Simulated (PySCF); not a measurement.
Gas-phase reaction: c-Si3H6 + 3 SiH4 = 3 Si2H6

Computed with PySCF and rigid-rotor harmonic-oscillator thermochemistry at 1 bar. † marks an energy on the PBE0/def2-TZVP geometry and frequencies; other levels use their own. CCSD(T) freezes the core. 6-31G* has spherical d functions here. All species are closed-shell singlets. c-Si3H6: computed as isolated molecules; such fragments, hydroxides, amides, oligomers or adducts are transient or little studied in the gas. CCSD(T) isn't extrapolated to the basis-set limit.

HF/6-31G* gives ΔH°(298 K) = -145 kJ.

Q: What do CCSD(T)/def2-SVP†, PBE0/def2-QZVP†, M06-2X/def2-TZVP† give?

A: CCSD(T)/def2-SVP†: -124 kJ; PBE0/def2-QZVP†: -130 kJ; M06-2X/def2-TZVP†: -128 kJ. For scale, ΔH°(298 K) is -145 kJ at this level, -129 kJ at ωB97M-V/def2-TZVP†, and runs from -145 to -120 kJ over the 19 levels computed († marks an energy on the PBE0/def2-TZVP geometry).
